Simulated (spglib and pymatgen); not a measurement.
```cif
data_KMo2O14P4
_chemical_formula_sum 'K1 Mo2 P4 O14'
_space_group_name_H-M_alt 'P-1'
_space_group_IT_number 2
_space_group_name_Hall '-P 1'
_cell_length_a 4.99851
_cell_length_b 7.39491
_cell_length_c 8.29783
_cell_angle_alpha 90.216
_cell_angle_beta 93.074
_cell_angle_gamma 105.339
loop_
_atom_site_label
_atom_site_type_symbol
_atom_site_symmetry_multiplicity
_atom_site_Wyckoff_symbol
_atom_site_fract_x
_atom_site_fract_y
_atom_site_fract_z
_atom_site_occupancy
K1 K 1 c 0.00000 0.50000 0.00000 1
Mo1 Mo 1 g 0.00000 0.50000 0.50000 1
Mo2 Mo 1 d 0.50000 0.00000 0.00000 1
P1 P 2 i 0.37780 0.25870 0.30320 1
P2 P 2 i 0.01160 0.11530 0.75110 1
O1 O 2 i 0.26760 0.04900 0.80580 1
O2 O 2 i 0.14850 0.85240 0.09950 1
O3 O 2 i 0.19300 0.04940 0.35450 1
O4 O 2 i 0.19100 0.39220 0.30500 1
O5 O 2 i 0.61930 0.30020 0.42630 1
O6 O 2 i 0.09270 0.29230 0.65690 1
O7 O 2 i 0.45550 0.23840 0.12630 1
```

Problem. Decompose the zone-centre vibrations into irreducible representations and say which are IR or Raman active.

Solution. Point group -1, 21 atoms in the primitive cell, 63 modes. Γ = 27Ag + 36Au. Acoustic: 3Au. IR active: 33Au. Raman active: 27Ag. Silent: none. (Labels as in phonopy's character tables, standard setting.)

Structure: Materials Project mp-1211413, relaxed with DFT. Analysis: spglib and pymatgen, 0.01 Å.
